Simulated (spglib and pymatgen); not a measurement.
# Tb$_{2}$Nb$_{3}$Ge$_{4}$ structure problem

This cell was written in a non-standard basis with a shifted origin.

```cif
data_Ge16Nb12Tb8
_chemical_formula_sum 'Ge16 Nb12 Tb8'
_space_group_name_H-M_alt 'P 1'
_space_group_IT_number 1
_cell_length_a 13.56711
_cell_length_b 16.87951
_cell_length_c 15.35704
_cell_angle_alpha 24.522
_cell_angle_beta 27.939
_cell_angle_gamma 36.509
loop_
_space_group_symop_operation_xyz
  'x, y, z'
loop_
_atom_site_label
_atom_site_type_symbol
_atom_site_fract_x
_atom_site_fract_y
_atom_site_fract_z
_atom_site_occupancy
Ge1 Ge 0.66613 0.41521 0.72501 1
Ge2 Ge 0.24407 0.76195 0.30033 1
Ge3 Ge 0.66613 0.26195 0.37827 1
Ge4 Ge 0.27822 0.39295 0.84359 1
Ge5 Ge 0.24407 0.91521 0.64707 1
Ge6 Ge 0.27822 0.28421 0.45233 1
Ge7 Ge 0.08295 0.26195 0.37827 1
Ge8 Ge 0.66089 0.91521 0.64707 1
Ge9 Ge 0.79214 0.04862 0.17400 1
Ge10 Ge 0.04880 0.89295 0.57301 1
Ge11 Ge 0.66089 0.76195 0.30033 1
Ge12 Ge 0.53488 0.12854 0.85134 1
Ge13 Ge 0.08295 0.41521 0.72501 1
Ge14 Ge 0.04880 0.78421 0.18175 1
Ge15 Ge 0.53488 0.54862 0.93126 1
Ge16 Ge 0.79214 0.62854 0.09408 1
Nb1 Nb 0.42684 0.75280 0.33512 1
Nb2 Nb 0.42684 0.92436 0.66356 1
Nb3 Nb 0.61822 0.74848 0.52486 1
Nb4 Nb 0.61822 0.92868 0.84466 1
Nb5 Nb 0.46240 0.24848 0.18068 1
Nb6 Nb 0.90018 0.25280 0.36178 1
Nb7 Nb 0.70880 0.24848 0.18068 1
Nb8 Nb 0.86462 0.92868 0.84466 1
Nb9 Nb 0.46240 0.42868 0.50048 1
Nb10 Nb 0.90018 0.42436 0.69022 1
Nb11 Nb 0.70880 0.42868 0.50048 1
Nb12 Nb 0.86462 0.74848 0.52486 1
Tb1 Tb 0.08519 0.58635 0.18881 1
Tb2 Tb 0.39401 0.09081 0.18435 1
Tb3 Tb 0.93301 0.08635 0.84099 1
Tb4 Tb 0.39401 0.58635 0.18881 1
Tb5 Tb 0.24183 0.08635 0.84099 1
Tb6 Tb 0.24183 0.59081 0.83653 1
Tb7 Tb 0.93301 0.59081 0.83653 1
Tb8 Tb 0.08519 0.09081 0.18435 1
```

Question: Find the space group, the conventional cell and the occupied Wyckoff positions.

Answer: Orthorhombic, point group mmm, Pearson symbol oP36; the primitive cell holds 36 atoms. Sites, in one of the equivalent choices of origin:

Space group Pnma (No. 62); a = 7.0057 Å, b = 13.5671 Å, c = 7.1953 Å, α = β = γ = 90.00°

```json
[
 {"atom": "Tb", "site": "8d", "symmetry": "1", "x": "0.0022", "y": "0.0956", "z": "0.8261"},
 {"atom": "Nb", "site": "4c", "symmetry": ".m.", "x": "0.1642", "y": "0.2500", "z": "0.4867"},
 {"atom": "Nb", "site": "8d", "symmetry": "1", "x": "0.3401", "y": "0.1268", "z": "0.1721"},
 {"atom": "Ge", "site": "4c", "symmetry": ".m.", "x": "0.1956", "y": "0.7500", "z": "0.3647"},
 {"atom": "Ge", "site": "4c", "symmetry": ".m.", "x": "0.0400", "y": "0.2500", "z": "0.1214"},
 {"atom": "Ge", "site": "8d", "symmetry": "1", "x": "0.1734", "y": "0.0416", "z": "0.4610"}
]
```

Coordinates from mp-1202127 of the Materials Project (computed, not measured). Analysis: spglib and pymatgen, 0.01 Å.
